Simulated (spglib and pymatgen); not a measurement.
Space group Pbam (No. 55); a = 5.9090 Å, b = 11.4236 Å, c = 3.5210 Å, α = 90.00°, β = 90.00°, γ = 90.00°

```
atom  site  symmetry       x       y       z
----  ----  --------  ------  ------  ------
Tm      4h       ..m  0.1291  0.1499  0.5000
B       4g       ..m  0.4764  0.1923  0.0000
B       4g       ..m  0.2904  0.3143  0.0000
B       4g       ..m  0.3644  0.4700  0.0000
B       4g       ..m  0.3874  0.0472  0.0000
Ru      4h       ..m  0.1409  0.4070  0.5000
```

Q: Generate every atomic position in the conventional cell.

A: 24 atoms, in fractional coordinates:

```json
[
 {"atom": "Tm", "x": "0.1291", "y": "0.1499", "z": "0.5000"},
 {"atom": "Tm", "x": "0.3709", "y": "0.6499", "z": "0.5000"},
 {"atom": "Tm", "x": "0.6291", "y": "0.3501", "z": "0.5000"},
 {"atom": "Tm", "x": "0.8709", "y": "0.8501", "z": "0.5000"},
 {"atom": "B", "x": "0.0236", "y": "0.6923", "z": "0.0000"},
 {"atom": "B", "x": "0.4764", "y": "0.1923", "z": "0.0000"},
 {"atom": "B", "x": "0.5236", "y": "0.8077", "z": "0.0000"},
 {"atom": "B", "x": "0.9764", "y": "0.3077", "z": "0.0000"},
 {"atom": "B", "x": "0.2096", "y": "0.8143", "z": "0.0000"},
 {"atom": "B", "x": "0.2904", "y": "0.3143", "z": "0.0000"},
 {"atom": "B", "x": "0.7096", "y": "0.6857", "z": "0.0000"},
 {"atom": "B", "x": "0.7904", "y": "0.1857", "z": "0.0000"},
 {"atom": "B", "x": "0.1356", "y": "0.9700", "z": "0.0000"},
 {"atom": "B", "x": "0.3644", "y": "0.4700", "z": "0.0000"},
 {"atom": "B", "x": "0.6356", "y": "0.5300", "z": "0.0000"},
 {"atom": "B", "x": "0.8644", "y": "0.0300", "z": "0.0000"},
 {"atom": "B", "x": "0.1126", "y": "0.5472", "z": "0.0000"},
 {"atom": "B", "x": "0.3874", "y": "0.0472", "z": "0.0000"},
 {"atom": "B", "x": "0.6126", "y": "0.9528", "z": "0.0000"},
 {"atom": "B", "x": "0.8874", "y": "0.4528", "z": "0.0000"},
 {"atom": "Ru", "x": "0.1409", "y": "0.4070", "z": "0.5000"},
 {"atom": "Ru", "x": "0.3591", "y": "0.9070", "z": "0.5000"},
 {"atom": "Ru", "x": "0.6409", "y": "0.0930", "z": "0.5000"},
 {"atom": "Ru", "x": "0.8591", "y": "0.5930", "z": "0.5000"}
]
```

Coordinates from mp-971813 of the Materials Project (computed, not measured). By spglib and pymatgen, symprec 0.01 Å.
